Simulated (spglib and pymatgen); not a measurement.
## NdCoSb$_{2}$ in P4/nmm

Space group P4/nmm, origin choice 1 (No. 129); a = b = 4.390 Å, c = 9.860 Å, α = β = γ = 90.00°

| atom | site | symmetry | x | y | z |
|---|---|---|---|---|---|
| Nd | 2c | 4mm | 0.5000 | 0.0000 | 0.2560 |
| Co | 2b | -4m2 | 0.5000 | 0.5000 | 0.5000 |
| Sb | 2a | -4m2 | 0.0000 | 0.0000 | 0.0000 |
| Sb | 2c | 4mm | 0.0000 | 0.5000 | 0.3661 |

**Question.** Do the factor-group analysis of the Γ-point phonons.

**Answer.** Point group 4/mmm, 8 atoms in the primitive cell, 24 modes. Γ = 2A1g + 2B1g + 4Eg + 4A2u + 4Eu. Acoustic: A2u + Eu. IR active: 3A2u + 3Eu. Raman active: 2A1g + 2B1g + 4Eg. Silent: none. (Labels as in phonopy's character tables, standard setting.)

Structure: Materials Project mp-1078695, relaxed with DFT. By spglib and pymatgen, symprec 0.01 Å.
